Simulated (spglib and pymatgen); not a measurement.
Space group Pnma (No. 62); a = 14.4534 Å, b = 10.6082 Å, c = 7.2747 Å, α = β = γ = 90.00°

```json
[
 {"atom": "K", "site": "8d", "symmetry": "1", "x": "0.1240", "y": "0.0006", "z": "0.7396"},
 {"atom": "Ru", "site": "4c", "symmetry": ".m.", "x": "0.1269", "y": "0.2500", "z": "0.2357"},
 {"atom": "Br", "site": "4c", "symmetry": ".m.", "x": "0.2465", "y": "0.2500", "z": "0.9896"},
 {"atom": "Br", "site": "4c", "symmetry": ".m.", "x": "0.2505", "y": "0.2500", "z": "0.4723"},
 {"atom": "Br", "site": "8d", "symmetry": "1", "x": "0.1265", "y": "0.0136", "z": "0.2374"},
 {"atom": "Br", "site": "4c", "symmetry": ".m.", "x": "0.0061", "y": "0.2500", "z": "0.4822"},
 {"atom": "Br", "site": "4c", "symmetry": ".m.", "x": "0.0046", "y": "0.2500", "z": "0.9979"}
]
```

Problem. List the strongest reflections for Co Kα radiation (λ = 1.79026 Å).

Solution. Simulated powder pattern, Co Kα, λ = 1.79026 Å (kinematic, ideal powder, no thermal factors, no anomalous dispersion; the 30 strongest lines at most, above 1 %, up to 2θ = 90°):

| 2θ (°) | I/Imax (%) | hkl |
|---|---|---|
| 17.16 | 36 | (011) |
| 17.24 | 35 | (210) |
| 19.43 | 26 | (020) |
| 20.11 | 47 | (201) |
| 33.49 | 8.2 | (212) |
| 33.62 | 7.8 | (411) |
| 34.72 | 76 | (022) |
| 34.89 | 77 | (420) |
| 39.45 | 56 | (040) |
| 40.88 | 100 | (402) |
| 44.67 | 11 | (241) |
| 45.64 | 11 | (422) |
| 45.83 | 5.3 | (203) |
| 46.09 | 5.5 | (601) |
| 52.17 | 3.9 | (250) |
| 53.81 | 5.3 | (413) |
| 53.95 | 5.0 | (612) |
| 58.11 | 68 | (442) |
| 58.97 | 15 | (004) |
| 59.40 | 17 | (800) |
| 62.03 | 4.0 | (243) |
| 62.24 | 4.3 | (641)+(731) |
| 68.52 | 9.5 | (062) |
| 68.62 | 9.7 | (460) |
| 70.38 | 17 | (424) |
| 70.67 | 18 | (822) |
| 73.28 | 16 | (044) |
| 73.67 | 17 | (840) |
| 84.92 | 5.8 | (080) |
| 88.59 | 10 | (804) |

The structure is the DFT-relaxed one (GGA, GGA+U or r2SCAN) of Materials Project entry mp-1097045. (spglib and pymatgen; tolerance 0.01 Å.)
